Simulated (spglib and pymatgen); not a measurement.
# K$_{2}$(NbCl$_{3}$)$_{3}$ in C2/m

Space group C2/m (No. 12); a = 10.1285 Å, b = 16.7266 Å, c = 9.6313 Å, α = γ = 90.00°, β = 115.25°

| atom | site | symmetry | x | y | z |
|---|---|---|---|---|---|
| K | 8j | 1 | 0.1084 | 0.3393 | 0.3263 |
| Nb | 8j | 1 | 0.1349 | 0.0876 | 0.1422 |
| Nb | 4i | m | 0.1218 | 0.0000 | 0.8717 |
| Cl | 8j | 1 | 0.0167 | 0.1037 | 0.3179 |
| Cl | 8j | 1 | 0.3067 | 0.1983 | 0.3256 |
| Cl | 4i | m | 0.2742 | 0.0000 | 0.7138 |
| Cl | 4i | m | 0.3217 | 0.0000 | 0.3348 |
| Cl | 4g | 2 | 0.0000 | 0.2079 | 0.0000 |
| Cl | 8j | 1 | 0.3028 | 0.1047 | 0.0167 |

Problem. How many optical modes are there at Γ, of which symmetry, and which show in IR and Raman spectra?

Solution. Point group 2/m, 28 atoms in the primitive cell, 84 modes. Γ = 22Ag + 20Bg + 19Au + 23Bu. Acoustic: Au + 2Bu. IR active: 18Au + 21Bu. Raman active: 22Ag + 20Bg. Silent: none. (Labels as in phonopy's character tables, standard setting.)

Problem. Which tensor components does the point group allow?

Solution. 
```
Item                                                                                                         Value
------------------------  ----------------------------------------------------------------------------------------
Point group                                                                                                    2/m
Centre of inversion                                                                                            yes
Chiral (Sohncke) group                                                                                          no
Spontaneous polarisation                                                                                 forbidden
Dielectric tensor                                                       4 independent; non-zero ε11, ε22, ε33, ε13
Piezoelectric tensor                                                                                      all zero
Elastic tensor            13 independent; non-zero C11, C12, C13, C15, C22, C23, C25, C33, C35, C44, C46, C55, C66
```

(Cartesian frame: b along y, a along x; Voigt indices.)

The structure is the DFT-relaxed one (GGA, GGA+U or r2SCAN) of Materials Project entry mp-28501. Analysis: spglib and pymatgen, 0.01 Å.
